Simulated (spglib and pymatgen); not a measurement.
Simulated powder pattern, Cu Kα1, λ = 1.54056 Å (kinematic, ideal powder, no thermal factors, no anomalous dispersion; the 14 strongest lines at most, above 1 %, up to 2θ = 90°):

```
2θ (°)  I/Imax (%)
------  ----------
25.03           10
31.02           21
31.89          100
32.50           25
33.07          7.0
45.54           20
45.90           14
51.68          9.5
55.73           10
56.43          8.9
57.36           11
57.60           22
66.65           11
76.06          8.4
```

Task: Pick the candidate that matches the pattern.
A) La2(B2Rh3)3, P6/mmm (No. 191), a = b = 5.6573 Å, c = 8.5167 Å, α = β = 90.00°, γ = 120.00°
B) SmRhO3, Pnma (No. 62), a = 5.8244 Å, b = 7.7068 Å, c = 5.2963 Å, α = β = γ = 90.00°
C) LaRhO3, Pnma (No. 62), a = 5.7616 Å, b = 7.9019 Å, c = 5.5048 Å, α = β = γ = 90.00°
D) DyRhO3, Pnma (No. 62), a = 5.7560 Å, b = 7.5733 Å, c = 5.2185 Å, α = β = γ = 90.00°

Result: C, LaRhO3, Pnma (No. 62), a = 5.7616 Å, b = 7.9019 Å, c = 5.5048 Å, α = β = γ = 90.00°

Other candidates: La2(B2Rh3)3, DFT-relaxed, Materials Project mp-1223329; DyRhO3, DFT-relaxed, Materials Project mp-1212884; SmRhO3, DFT-relaxed, Materials Project mp-3317.

Structure: Materials Project mp-5163, relaxed with DFT. By spglib and pymatgen, symprec 0.01 Å.
